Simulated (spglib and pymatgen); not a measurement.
Space group C2/m (No. 12); a = 11.758 Å, b = 3.649 Å, c = 5.732 Å, α = 90.00°, β = 99.15°, γ = 90.00°

```tsv
atom	site	symmetry	x	y	z
Na	4i	m	0.0984	0.5000	0.3509
Ti	4i	m	0.3542	0.5000	0.1014
O	4i	m	0.1254	0.0000	0.5952
O	4i	m	0.1785	0.5000	0.0104
O	2a	2/m	0.0000	0.0000	0.0000
```

**Question.** Which reflections appear in the electron diffraction pattern down [110]?

**Answer.** one of each Friedel pair, out to 0.75 1/Å (kinematic intensities, thin crystal, no double diffraction; above 0.5 % of the strongest):

| hkl | g (1/Å) | d (Å) | I (%) |
|---|---|---|---|
| 001 | 0.177 | 5.659 | 68 |
| 1 -1 0 | 0.287 | 3.481 | 19 |
| 1 -1 -1 | 0.330 | 3.030 | 6.4 |
| 1 -1 1 | 0.344 | 2.904 | 100 |
| 002 | 0.353 | 2.830 | 38 |
| 1 -1 -2 | 0.445 | 2.249 | 0.6 |
| 1 -1 2 | 0.466 | 2.146 | 15 |
| 003 | 0.530 | 1.886 | 16 |
| 2 -2 0 | 0.575 | 1.741 | 0.5 |
| 1 -1 -3 | 0.591 | 1.693 | 51 |
| 2 -2 -1 | 0.593 | 1.686 | 11 |
| 1 -1 3 | 0.615 | 1.626 | 9.5 |
| 2 -2 -2 | 0.660 | 1.515 | 16 |
| 2 -2 2 | 0.689 | 1.452 | 6.6 |
| 004 | 0.707 | 1.415 | 9.6 |
| 1 -1 -4 | 0.750 | 1.333 | 7.8 |

Structure: Materials Project mp-754843, relaxed with DFT. By spglib and pymatgen, symprec 0.01 Å.
